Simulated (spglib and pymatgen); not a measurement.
## Nb2CS2 structure problem

Nb₂CS₂: trigonal, a = 3.3055 Å, b = 3.3055 Å, c = 26.6808 Å, α = 90.00°, β = 90.00°, γ = 120.00°.

### Question
Give the spacings of the planes (3 -1 -1) and (-1 0 1) and the angle between them.

### Answer
d(3 -1 -1) = 1.081 Å, d(-1 0 1) = 2.846 Å, angle between normals 160.6°; both lie in the zone [-1 -2 -1].

### Question
Compute d for (212) and (122) and their interplanar angle.

### Answer
d(212) = 1.078 Å, d(122) = 1.078 Å, angle between normals 21.7°; both lie in the zone [-2 -2 3].

### Question
Give the spacings of the planes (113) and (-1 3 -2) and the angle between them.

### Answer
d(113) = 1.625 Å, d(-1 3 -2) = 1.078 Å, angle between normals 51.2°; both lie in the zone [-11 -1 4].

The structure is the DFT-relaxed one (GGA, GGA+U or r2SCAN) of Materials Project entry mp-4384. By spglib and pymatgen, symprec 0.01 Å.
